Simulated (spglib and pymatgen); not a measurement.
```
HoSnIr
1.0
    7.48775     0.00000     0.00000
   -3.74388     6.48458     0.00000
    0.00000     0.00000     3.85392
Ho Sn Ir
3 3 3
Cartesian
  1.51822   2.62963   1.92696
 -2.22566   3.85495   1.92696
  4.45132   0.00000   1.92696
  2.76186   4.78368   0.00000
 -0.98202   1.70091   0.00000
  1.96404   0.00000   0.00000
  3.74388   2.16153   0.00000
  0.00000   4.32305   0.00000
  0.00000   0.00000   1.92696
```

Give the reciprocal lattice vectors (with 2π) and the volume of the Brillouin zone.

rows in 1/Å:
```
0.8391  0.4845  0.0000
0.0000  0.9689  0.0000
0.0000  0.0000  1.6303
```

Zone volume 1.326 Å⁻³.

Reduce the Γ-centred 4×4×6 Monkhorst–Pack mesh by symmetry and time reversal: how many points are left?

16 of 96.

Give a standard band path and its points in this reciprocal basis.

This is not unique; one that fits is the path of Hinuma et al. (seekpath, lattice type hP2): Γ–M, M–K, K–Γ, Γ–A, A–L, L–H, H–A, L–M, H–K.

| point | k1 | k2 | k3 |
|---|---|---|---|
| Γ | 0.0000 | 0.0000 | 0.0000 |
| M | 0.5000 | 0.0000 | 0.0000 |
| K | 0.3333 | 0.3333 | 0.0000 |
| A | 0.0000 | 0.0000 | 0.5000 |
| L | 0.5000 | 0.0000 | 0.5000 |
| H | 0.3333 | 0.3333 | 0.5000 |

Structure: Materials Project mp-1079423, relaxed with DFT. (spglib and pymatgen; tolerance 0.01 Å.)
